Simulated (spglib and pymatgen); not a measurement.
```yaml
crystal:
  lattice:
    - [0.00000, 2.93040, 2.93040]
    - [2.93040, 0.00000, 2.93040]
    - [2.93040, 2.93040, 0.00000]
  atoms:
    - { symbol: Fe, position: [0.75000, 0.75000, 0.75000] }
    - { symbol: Fe, position: [0.25000, 0.25000, 0.25000] }
    - { symbol: Fe, position: [0.00000, 0.00000, 0.00000] }
    - { symbol: Rh, position: [0.50000, 0.50000, 0.50000] }
```

Q: Reduce this cell to its standard setting and name the space group.

A: Cubic, point group m-3m, Pearson symbol cF16; the primitive cell holds 4 atoms. Sites, in one of the equivalent choices of origin:

Space group Fm-3m (No. 225); a = b = c = 5.8608 Å, α = β = γ = 90.00°

```tsv
atom	site	symmetry	x	y	z
Fe	8c	-43m	0.2500	0.2500	0.2500
Fe	4a	m-3m	0.0000	0.0000	0.0000
Rh	4b	m-3m	0.5000	0.5000	0.5000
```

The structure is the DFT-relaxed one (GGA, GGA+U or r2SCAN) of Materials Project entry mp-1184364. By spglib and pymatgen, symprec 0.01 Å.
